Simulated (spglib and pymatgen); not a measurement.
# PrPt2 in Fd-3m

```cif
data_Pr8Pt16
_chemical_formula_sum 'Pr8 Pt16'
_space_group_name_H-M_alt 'Fd-3m :1'
_space_group_IT_number 227
_space_group_name_Hall 'F 4d 2 3 -1d'
_cell_length_a 7.79083
_cell_length_b 7.79083
_cell_length_c 7.79083
_cell_angle_alpha 90.000
_cell_angle_beta 90.000
_cell_angle_gamma 90.000
loop_
_atom_site_label
_atom_site_type_symbol
_atom_site_symmetry_multiplicity
_atom_site_Wyckoff_symbol
_atom_site_fract_x
_atom_site_fract_y
_atom_site_fract_z
_atom_site_occupancy
Pr1 Pr 8 b 0.50000 0.50000 0.50000 1
Pt1 Pt 16 c 0.12500 0.12500 0.12500 1
```

How many optical modes are there at Γ, of which symmetry, and which show in IR and Raman spectra?

Point group m-3m, 6 atoms in the primitive cell, 18 modes. Γ = T2g + A2u + Eu + 3T1u + T2u. Acoustic: T1u. IR active: 2T1u. Raman active: T2g. Silent: A2u + Eu + T2u. (Labels as in phonopy's character tables, standard setting.)

Coordinates from mp-1061 of the Materials Project (computed, not measured). Analysis: spglib and pymatgen, 0.01 Å.
